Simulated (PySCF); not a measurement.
Gas-phase reaction: C4H6 (butadiene) = 2 C2H3 (vinyl)

Method: PySCF energies (xtb for GFN2) plus ideal-gas RRHO corrections (1 bar). Table values come from the NASA 1993 polynomials. † marks an energy on the PBE0/def2-TZVP geometry and frequencies; other levels use their own. 6-31G* has spherical d functions here. Open shells (unrestricted): C2H3 (vinyl) (multiplicity 2); the rest are closed-shell singlets. GFN2 has no spin-polarisation term. B3LYP is the form with VWN-RPA correlation. For this reaction the table lies outside the span of B3LYP, M06-2X, PBE0, r2SCAN, ωB97M-V, ωB97X-V in their largest bases here; which side is off was not settled. The harmonic model lacks anharmonicity and excited electronic states, which grow with temperature; levels with a mode under 35 cm⁻¹ are left out. Internal rotation in C4H6 (butadiene) is treated as a harmonic vibration of one conformer, which makes the entropy rough. The table's entry may be an old estimate for C2H3 (vinyl) (not checked at source).

| level | ΔH°(298 K), kJ | minus table | ΔG°(1000 K), kJ |
|---|---|---|---|
| table | 489.5 | - | 302.6 |
| B3LYP/6-31G* | 473.7 | -15.8 | 280.7 |
| BLYP/def2-TZVP† | 446.4 | -43.1 | 253.6 |
| GFN2-xTB | 571.7 | 82.2 | 380.1 |
| PBE0/def2-TZVP | 471.5 | -18.0 | 278.7 |
| r2SCAN/def2-TZVP† | 451.8 | -37.7 | 258.9 |
| LDA/def2-TZVP† | 546.6 | 57.1 | 353.8 |
| ωB97M-V/def2-TZVP† | 482.8 | -6.7 | 290.0 |
| ωB97X-V/def2-TZVP† | 482.4 | -7.1 | 289.6 |
